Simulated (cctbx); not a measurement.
## Diagnosing a refinement

Cell a = 7.2530 Å, b = 7.2530 Å, c = 21.2250 Å, α = 90.00°, β = 90.00°, γ = 120.00°; space group R-3 (no. 148). The compound is Li2CeAg6S6.

The data are simulated with cctbx, not measured: Cu Kα, λ = 1.54184 Å, to d = 0.8 Å, 70 % of the full sphere, strongest reflection 40000 counts, noise from counting, a 3 % proportional error and a noise floor of 2 counts (s.d.); no absorption, and some extinction, which the refinements don't model.

An anisotropic refinement with weights 1/σ² prints:

```text
Rint 0.024, 443 unique reflections to 0.80 A
cycle     R1     wR2    GooF  max shift (A)
   1  0.2153  0.5017  21.908   0.01688
   3  0.0596  0.1896   8.280   0.00048
final R1 0.0594 wR2 0.1896 GooF 8.278  parameters 23  data/parameter 19.3
atom        x        y        z      Ueq    occ   su(xyz)  su(Uiso or U11)
Ag1    0.00000  0.00000  0.00000   0.0012  1.000  0.00000  0.0008
Ce1    0.70044  0.71122  0.20952   0.0190  1.000  0.00021  0.0008
S1     0.35633  0.35259  0.24565   0.0152  1.000  0.00074  0.0021
Li1    0.33333  0.66667  0.04154   0.0551  1.000  0.00217  0.0472  NPD
difference map: max 13.80 min -2.57 rms 0.72
Q1    0.0000  0.0000  0.0000    3   13.82  0.00 A from Ag1
Q2    0.0047  0.3675  0.7550   18    2.19  0.08 A from S1
Q3    0.0085  0.2914  0.2062   18    1.61  0.09 A from Ce1
Q4    0.0000  0.0000  0.3994    6    1.35  0.52 A from Li1
Q5    0.0000  0.0000  0.3515    6    1.22  0.50 A from Li1
Q6    0.0116  0.5026  0.1335   18    1.20  1.09 A from Ce1
```

**Question.** Can this result stand? If not, what is the likely fault?

Mend it. The fault: elements exchanged: Ce1 is Ag and Ag1 is Ce. Against the right model at the same level, R1 goes from 0.0091 to 0.0594 and GooF from 0.96 to 8.28, U of Ag1 shrinks from 0.0177 to 0.0012 Å², U of Ce1 swells from 0.0144 to 0.0190 Å², the top difference peak, 13.8 e/Å³, lies on Ag1 and Li1 goes non-positive-definite. Ce1 has 11 electrons too many and its U swells to shed them, as expected; Ag1 has 11 electrons too few and its U shrinks to make up, as expected.

The compound is Li2CeAg6S6. The right model at the same level gives:

```text
Rint 0.024, 443 unique reflections to 0.80 A
cycle     R1     wR2    GooF  max shift (A)
   1  0.0828  0.2489  10.870   0.02324
   5  0.0091  0.0221   0.963   0.00020
final R1 0.0091 wR2 0.0221 GooF 0.963  parameters 23  data/parameter 19.3
atom        x        y        z      Ueq    occ   su(xyz)  su(Uiso or U11)
Ce1    0.00000  0.00000  0.00000   0.0177  1.000  0.00000  0.0001
Ag1    0.70060  0.71139  0.20950   0.0144  1.000  0.00002  0.0001
S1     0.35667  0.35290  0.24581   0.0208  1.000  0.00009  0.0002
Li1    0.33333  0.66667  0.04089   0.0527  1.000  0.00054  0.0037
difference map: max 0.38 min -0.43 rms 0.10
Q1    0.0000  0.0000  0.1089    6    0.39  2.31 A from Ce1
Q2    0.0138  0.6398  0.1693   18    0.32  1.01 A from Ag1
Q3    0.0330  0.5526  0.5481   18    0.31  1.20 A from S1
Q4    0.0819  0.5292  0.1371   18    0.31  1.34 A from Ag1
Q5    0.0193  0.1894  0.8056   18    0.30  1.68 A from S1
Q6    0.0503  0.8585  0.1274   18    0.28  1.51 A from Ag1
```

Isotropic U is held between 0.0001 and 1 Å² by the program, and listed peak heights are interpolated, so they can pass the grid's maximum.

This is a model crystal, built by substitution and not relaxed, with assumed displacement parameters.

Run times and hardware (cctbx, Li2CeAg6S6), all on 1 thread of Arm Neoverse V2, shared host:

| run | wall time |
| --- | --- |
| refinement | 0.7 s |
| refinement (altered settings) | 0.66 s |

[Middle refinement cycles are left out of these outputs.]

[Logs are printed without paths, hosts, clocks, repeated set-up lines and the standing remarks that a program may print on its own settings, such as how far it seeks lower states.]
